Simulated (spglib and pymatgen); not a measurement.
# Pr₃InN in Pm-3m

```cif
data_InNPr3
_chemical_formula_sum 'Pr3 In1 N1'
_space_group_name_H-M_alt 'Pm-3m'
_space_group_IT_number 221
_space_group_name_Hall '-P 4 2 3'
_cell_length_a 5.07883
_cell_length_b 5.07883
_cell_length_c 5.07883
_cell_angle_alpha 90.000
_cell_angle_beta 90.000
_cell_angle_gamma 90.000
loop_
_atom_site_label
_atom_site_type_symbol
_atom_site_symmetry_multiplicity
_atom_site_Wyckoff_symbol
_atom_site_fract_x
_atom_site_fract_y
_atom_site_fract_z
_atom_site_occupancy
Pr1 Pr 3 c 0.00000 0.50000 0.50000 1
In1 In 1 a 0.00000 0.00000 0.00000 1
N1 N 1 b 0.50000 0.50000 0.50000 1
```

Q: What layers does a cut along (211) meet, and what is the surface unit cell?

A: Surface mesh 7.183 Å × 8.797 Å, angle 90.0°, area 63.18 Å². The stacking repeats (up to a lateral shift) every 2.073 Å. Layers (atoms within 0.1 Å grouped), per mesh:

```csv
layer,height (Å),atoms,gap to next (Å)
1,0.00,In N Pr,1.04
2,1.04,Pr2,1.04
```

The structure is the DFT-relaxed one (GGA, GGA+U or r2SCAN) of Materials Project entry mp-20990. (spglib and pymatgen; tolerance 0.01 Å.)
